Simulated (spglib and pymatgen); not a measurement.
## CuAgO₂ in Pmmm

```cif
data_AgCuO2
_chemical_formula_sum 'Cu1 Ag1 O2'
_space_group_name_H-M_alt 'Pmmm'
_space_group_IT_number 47
_space_group_name_Hall '-P 2 2'
_cell_length_a 2.81644
_cell_length_b 3.35389
_cell_length_c 5.40418
_cell_angle_alpha 90.000
_cell_angle_beta 90.000
_cell_angle_gamma 90.000
loop_
_space_group_symop_operation_xyz
  'x, y, z'
  '-x, -y, -z'
  '-x, -y, z'
  'x, y, -z'
  'x, -y, -z'
  '-x, y, z'
  '-x, y, -z'
  'x, -y, z'
loop_
_atom_site_label
_atom_site_type_symbol
_atom_site_symmetry_multiplicity
_atom_site_Wyckoff_symbol
_atom_site_fract_x
_atom_site_fract_y
_atom_site_fract_z
_atom_site_occupancy
Cu1 Cu 1 h 0.50000 0.50000 0.50000 1
Ag1 Ag 1 a 0.00000 0.00000 0.00000 1
O1 O 2 r 0.00000 0.50000 0.27085 1
```

Describe the stacking of atomic layers parallel to (100) and the surface mesh of an ideal cut.

Surface mesh 3.354 Å × 5.404 Å, angle 90.0°, area 18.13 Å². The stacking repeats (up to a lateral shift) every 2.816 Å. Layers (atoms within 0.1 Å grouped), per mesh:

```csv
layer,height (Å),atoms,gap to next (Å)
1,0.00,Ag O2,1.41
2,1.41,Cu,1.41
```

Coordinates from mp-996975 of the Materials Project (computed, not measured). Analysis: spglib and pymatgen, 0.01 Å.
